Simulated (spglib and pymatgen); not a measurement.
**KMnSn3O8 structure problem**

Consider the following.

```yaml
crystal:
  lattice:
    - [3.20013, 0.00000, 0.00000]
    - [1.46634, 7.26558, 0.00000]
    - [1.34177, 0.05383, 7.40601]
  atoms:
    - { symbol: K, position: [0.50142, 0.98170, 0.99123] }
    - { symbol: Mn, position: [0.84302, 0.51462, 0.81700] }
    - { symbol: Sn, position: [0.16151, 0.48645, 0.16989] }
    - { symbol: Sn, position: [0.35102, 0.80923, 0.49369] }
    - { symbol: Sn, position: [0.66258, 0.19378, 0.52182] }
    - { symbol: O, position: [0.84339, 0.70081, 0.62779] }
    - { symbol: O, position: [0.17707, 0.29360, 0.37243] }
    - { symbol: O, position: [0.53964, 0.62163, 0.29265] }
    - { symbol: O, position: [0.49134, 0.38670, 0.70904] }
    - { symbol: O, position: [0.77939, 0.35527, 0.04071] }
    - { symbol: O, position: [0.13217, 0.65427, 0.95006] }
    - { symbol: O, position: [0.17642, 0.04937, 0.65007] }
    - { symbol: O, position: [0.84103, 0.95256, 0.36361] }
```

Task: Find the space group, the conventional cell and the occupied Wyckoff positions.

Result: Triclinic, point group 1, Pearson symbol aP13; the primitive cell holds 13 atoms. Sites, in one of the equivalent choices of origin:

Space group P1 (No. 1); a = 3.2001 Å, b = 7.4121 Å, c = 7.5268 Å, α = 87.58°, β = 79.73°, γ = 78.59°

```
atom  site  symmetry       x       y       z
----  ----  --------  ------  ------  ------
K       1a         1  0.5014  0.9817  0.9912
Mn      1a         1  0.8430  0.5146  0.8170
Sn      1a         1  0.1615  0.4865  0.1699
Sn      1a         1  0.3510  0.8092  0.4937
Sn      1a         1  0.6626  0.1938  0.5218
O       1a         1  0.8434  0.7008  0.6278
O       1a         1  0.1771  0.2936  0.3724
O       1a         1  0.5396  0.6216  0.2927
O       1a         1  0.4913  0.3867  0.7090
O       1a         1  0.7794  0.3553  0.0407
O       1a         1  0.1322  0.6543  0.9501
O       1a         1  0.1764  0.0494  0.6501
O       1a         1  0.8410  0.9526  0.3636
```

The structure is the DFT-relaxed one (GGA, GGA+U or r2SCAN) of Materials Project entry mp-1298569. Worked out with spglib and pymatgen to 0.01 Å.
